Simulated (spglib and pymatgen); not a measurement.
**LiCr(WO4)2: one structure**

```
LiCr(WO4)2
1.0
    4.69473    -5.74911     0.00000
    4.69473     5.74911     0.00000
   -0.08043     0.00000     5.02123
Li Cr W O
2 2 4 16
Direct
  0.83780   0.16220   0.75000
  0.16220   0.83780   0.25000
  0.67590   0.32410   0.25000
  0.32410   0.67590   0.75000
  0.33880   0.16340   0.74430
  0.83660   0.66120   0.75570
  0.66120   0.83660   0.25570
  0.16340   0.33880   0.24430
  0.42430   0.30390   0.41940
  0.69610   0.57570   0.08060
  0.57570   0.69610   0.58060
  0.30390   0.42430   0.91940
  0.56470   0.20150   0.91340
  0.79850   0.43530   0.58660
  0.43530   0.79850   0.08660
  0.20150   0.56470   0.41340
  0.90250   0.80470   0.44310
  0.19530   0.09750   0.05690
  0.09750   0.19530   0.55690
  0.80470   0.90250   0.94310
  0.07120   0.68240   0.88960
  0.31760   0.92880   0.61040
  0.92880   0.31760   0.11040
  0.68240   0.07120   0.38960
```

**Question.** Compute the reciprocal basis b1, b2, b3 (a_i·b_j = 2π δ_ij).

**Answer.** rows in 1/Å:
```
 0.6692  -0.5464   0.0107
 0.6692   0.5464   0.0107
 0.0000   0.0000   1.2513
```

Zone volume 0.9151 Å⁻³.

**Question.** Reduce the Γ-centred 6×6×8 Monkhorst–Pack mesh by symmetry and time reversal: how many points are left?

**Answer.** 89 of 288.

Structure: Materials Project mp-1191127, relaxed with DFT. (spglib and pymatgen; tolerance 0.01 Å.)
